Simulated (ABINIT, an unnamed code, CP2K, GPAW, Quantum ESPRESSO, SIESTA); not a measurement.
Code comparison for Nb2CuS4 (P1, 7 atoms in the cell)

Self-consistent single point.

```yaml
crystal:
  lattice:
    - [3.39288, 0.00000, 0.00000]
    - [-1.69644, 2.93832, 0.00000]
    - [0.00000, 0.00000, 12.79903]
  atoms:
    - { symbol: Nb, position: [0.32368, 0.64435, 0.76137] }
    - { symbol: Nb, position: [0.98600, 0.01087, 0.24714] }
    - { symbol: Cu, position: [0.34191, 0.67219, 0.53450] }
    - { symbol: S, position: [0.34004, 0.66347, 0.36477] }
    - { symbol: S, position: [0.00034, 0.01445, 0.63279] }
    - { symbol: S, position: [0.02010, 0.01278, 0.87248] }
    - { symbol: S, position: [0.32125, 0.64855, 0.12095] }
```

All programs got the same cell, k-point mesh and kind of occupations (in the unnamed code's words: kpoints.mp_grid.grid = 5 5 2; scf.occupations.method = gaussian; scf.occupations.width = 0.05 eV); potentials, basis and cutoffs are each program's usual ones.

| code | model | pressure (GPa) | largest force (eV/Å) | k-points | cutoff |
|---|---|---|---|---|---|
| CP2K | LDA (Pade form), GPW, DZVP-MOLOPT-SR-GTH basis, GTH-PADE potentials (GTH_POTENTIALS) | -6.24 | 2.081 | 26 | grid 600 Ry |
| ABINIT | LDA (PW92), PAW (JTH v2.0 LDA PAW) | -6.16 | 2.089 | 26 | 30 Ha |
| Quantum ESPRESSO | LDA (PZ), PSlibrary PAW (LDA) pseudopotentials | -6.18 | 2.114 | 26 | 55 Ry |
| unnamed code | LDA (PW92), PAW files made with PBE | -6.10 | 2.094 | 26 | 420 eV |
| GPAW | LDA (Perdew-Wang 92), GPAW PAW datasets LDA (gpaw-data 1.0.1) | -6.45 | 2.050 | 26 | 850 eV |
| SIESTA | LDA PW92, numerical atomic orbitals DZP, PseudoDojo LDA standard norm-conserving potentials (rewritten from UPF to PSML) | -4.86 | 2.236 | 28 | grid 300 Ry |

Size of the force on each atom (eV/Å): Sizes of forces hide their directions.

```tsv
code	Nb1	Nb2	Cu3	S4	S5	S6	S7
CP2K	2.081	1.922	0.493	0.768	0.756	1.314	1.389
ABINIT	2.089	1.922	0.372	0.806	0.757	1.268	1.444
Quantum ESPRESSO	2.114	1.933	0.377	0.825	0.760	1.317	1.405
unnamed code	2.094	1.923	0.371	0.814	0.753	1.277	1.433
GPAW	2.050	1.902	0.373	0.757	0.764	1.204	1.486
SIESTA	2.236	1.920	0.342	0.837	0.816	1.580	1.191
```

The spread over the programs that give each value: pressure within 1.59 GPa; largest force within 0.186 eV/Å.

The starting cell comes from a database of computed structures (which also holds hypothetical and non-ambient phases and stackings), without a prior relaxation at this level. Its atoms were displaced at random from the sites of space group no. 156. On the unnamed code's run: Spin polarisation is off; with an odd number of electrons in the cell that forces a metal, and a magnetic state may lie lower. In the base run, with a pressure of about -6 GPa the cell is away from its equilibrium volume at this level. In the base run, forces exceed 1 eV/Å. Without a gap this mesh is coarse (it stands for a supercell whose shortest vector is 17 Å).

Q: Why do the programs differ, and what cannot be compared?

A: Differences of this kind can come from the potentials, where these differ, and from what each basis and cutoff leave unconverged. The valence holds different numbers of electrons (CP2K 61, ABINIT 69, Quantum ESPRESSO 61, the unnamed code 69, GPAW 61, SIESTA 69). The zero of total energies and Fermi levels follows the potentials and each program's conventions, so they are not compared here. CP2K and SIESTA use small atom-centred bases, whose incompleteness enters pressures, forces and empty levels differently from a plane-wave cutoff. The unnamed code's pressure is given at a fixed set of plane waves, as the other plane-wave codes print theirs; with its correction for the finite basis it is -6.06 GPa. The same LDA comes in different parametrisations, which differ slightly. The programs reduce the same mesh by symmetry to different extents, which changes the work and not the result. In the pressure, SIESTA (by 1.32) lies more than 1 GPa from the median of the plane-wave programs. In the force vectors, CP2K (by 0.127), GPAW (by 0.136) and SIESTA (by 0.375) lie more than 0.08 eV/Å from the median of the plane-wave programs.

The shared mesh is coarse (it stands for a supercell whose shortest vector is 17 Å), so the values are not converged in it.

Left out of this page: FLEUR (stopped by limits of time or memory).

Keys are those of the unnamed code.
